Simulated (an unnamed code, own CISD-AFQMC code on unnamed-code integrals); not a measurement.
CH3N, SMILES `[CH]N` (lower singlet) (charge 0, multiplicity 1). This singlet lies 1.55 eV below the relaxed triplet at the level composite: frozen-core CCSD(T) with HF/cc-pVQZ and the correlation energy extrapolated as X^-3 from cc-pVTZ and cc-pVQZ, plus CCSDT(Q) minus CCSD(T) in cc-pVDZ // PBE0-D3(BJ)/def2-TZVP (unnamed code).

Cartesian coordinates (Å):
```xyz
5

C      0.7813    -0.5591     0.0207
N     -0.4121    -0.0388     0.0021
H      1.4915     0.2905    -0.0134
H     -0.6397     0.9534    -0.0362
H     -1.2210    -0.6460     0.0269
```
Charge 0, spin multiplicity 1.

Frozen-core correlation energies in cc-pVDZ at a geometry from PBE0-D3(BJ)/def2-TZVP, on an HF energy of -93.98976 Ha (<S^2> = 0.00). Wave-function levels are from the unnamed code, the walk from an own CISD-AFQMC code on the unnamed code integrals (time step 0.005/Ha, trial state from CCSD amplitudes, largest double 0.08).

```tsv
level	correlation energy (mHa)
MP2	-289.6
CCSD	-317.0
CCSD(T)	-326.4
CCSDT(Q)	-327.7
```

**Question.** What correlation energy does phaseless AFQMC give, and where does it lie among these levels?

**Answer.** -327.3 ± 0.4 mHa (one standard error). AFQMC minus each level: MP2 -37.7 mHa, CCSD -10.4 mHa, CCSD(T) -0.9 mHa, CCSDT(Q) +0.4 mHa.
